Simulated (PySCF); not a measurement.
Gas-phase reaction: 2 H2O2 + 2 GeO ⇌ Ge(OH)4 + GeO2

Computed with PySCF and rigid-rotor harmonic-oscillator thermochemistry at 1 bar. S°(298 K) at PBE0/def2-TZVP differs from the NASA 1993 table for H2O2 (-8 J/mol/K); whether the harmonic model or the table's entry is off was not settled. † marks an energy on the PBE0/def2-TZVP geometry and frequencies; other levels use their own. MP2 and CCSD(T) freeze the core. 6-31G* has spherical d functions here. All species are closed-shell singlets. Ge: all electrons, no relativistic terms. No R ln 2 is added for the mirror-image form of H2O2. Ge(OH)4, GeO2: computed as isolated molecules; such fragments, hydroxides, amides, oligomers or adducts are transient or little studied in the gas. MP2 isn't extrapolated to the basis-set limit; its ΔH°(298 K) is -770.5 kJ in def2-SVP and -833.8 kJ in def2-TZVPP. CCSD(T) isn't extrapolated to the basis-set limit; its ΔH°(298 K) is -706.4 kJ in def2-SVP and -782.5 kJ in def2-TZVPP. The harmonic model lacks anharmonicity and excited electronic states, which grow with temperature; levels with a mode under 35 cm⁻¹ are left out. Internal rotation in H2O2, Ge(OH)4 is treated as a harmonic vibration of one conformer, which makes the entropy rough. Warning, large T1 diagnostic: GeO, GeO2 (CCSD(T)/def2-SVP†).

```tsv
level	ΔE electronic, kJ	ΔH°(298 K), kJ	ΔS°(298 K), J/K	ΔG°(600 K), kJ
CCSD(T)/def2-SVP†	-709	-706	-304	-527
HF/6-31G*	-711	-713	-309	-531
HF/def2-TZVP†	-813	-810	-304	-631
M06-2X/def2-TZVP†	-847	-844	-304	-665
MP2/def2-SVP†	-773	-771	-304	-591
PBE/def2-TZVP†	-707	-704	-304	-525
PBE0/def2-TZVP	-760	-757	-304	-578
r2SCAN/def2-TZVP†	-789	-786	-304	-607
ωB97X-V/def2-TZVP†	-772	-769	-304	-590
```
ΔH° is lowest at M06-2X/def2-TZVP† and highest at PBE/def2-TZVP†. No reference value is set beside these.
